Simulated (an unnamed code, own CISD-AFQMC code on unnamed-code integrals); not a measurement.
H2Si2, SMILES `[Si]=[SiH2]` (lower singlet) (charge 0, multiplicity 1). This singlet lies 0.44 eV below the relaxed triplet at the level composite: frozen-core CCSD(T) with HF/cc-pVQZ and the correlation energy extrapolated as X^-3 from cc-pVTZ and cc-pVQZ, plus phaseless AFQMC minus CCSD(T) in cc-pVTZ // B3LYP-D3(BJ)/def2-TZVP (unnamed code).

Z-matrix (Å, degrees):
```
Si
H 1 1.4835
H 1 1.4835 2 112.16
Si 1 2.1996 2 123.93 3 -180.00
```
Charge 0, multiplicity 1.

Frozen-core correlation energies in cc-pVTZ at a geometry from B3LYP-D3(BJ)/def2-TZVP, on an HF energy of -578.94153 Ha (<S^2> = 0.00, restricted and unstable towards unrestricted orbitals). Wave-function levels are from the unnamed code, the walk from an own CISD-AFQMC code on the unnamed code integrals (time step 0.005/Ha, trial state from CCSD amplitudes, largest double 0.15).

| level | correlation energy (mHa) |
|---|---|
| MP2 | -209.8 |
| CCSD | -248.1 |
| CCSD(T) | -261.0 |

### Question
What correlation energy does phaseless AFQMC give, and where does it lie among these levels?

### Answer
-263.1 ± 0.3 mHa (one standard error). AFQMC minus each level: MP2 -53.3 mHa, CCSD -15.0 mHa, CCSD(T) -2.1 mHa.
